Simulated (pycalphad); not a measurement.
All values are pycalphad results on the COST 507 light-alloy database (1999) (1 atm), not direct measurements. These are 1990s assessments: newer ones move some temperatures and phases. Diffusion is slow at the low end, where real alloys seldom reach equilibrium.

## Ni-2.44Cu (at.%): equilibrium cooling sequence

```csv
T (K),phases above,phases below
1721.0,liquid,fcc + liquid
1718.9,fcc + liquid,fcc
```

Changes were sought between steps of 75 K, so a narrower field can be missed.
